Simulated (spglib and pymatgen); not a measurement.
## Hf6Al2Co: one structure

```
CELL_PARAMETERS angstrom
      7.81023     0.00000     0.00000
     -3.90512     6.76386     0.00000
      0.00000     0.00000     3.28419
ATOMIC_POSITIONS crystal
  Hf 0.39755 0.00000 0.50000
  Hf 0.60245 0.60245 0.50000
  Hf 0.00000 0.39755 0.50000
  Hf 0.75028 0.00000 0.00000
  Hf 0.24972 0.24972 0.00000
  Hf 0.00000 0.75028 0.00000
  Al 0.33333 0.66667 0.00000
  Al 0.66667 0.33333 0.00000
  Co 0.00000 0.00000 0.50000
```

Problem. Give the reciprocal lattice vectors (with 2π) and the volume of the Brillouin zone.

Solution. rows in 1/Å:
```
0.8045  0.4645  0.0000
0.0000  0.9289  0.0000
0.0000  0.0000  1.9132
```

Zone volume 1.430 Å⁻³.

Problem. Reduce the Γ-centred 12×12×14 Monkhorst–Pack mesh by symmetry and time reversal: how many points are left?

Solution. 152 of 2016.

Structure: Materials Project mp-1224408, relaxed with DFT. By spglib and pymatgen, symprec 0.01 Å.
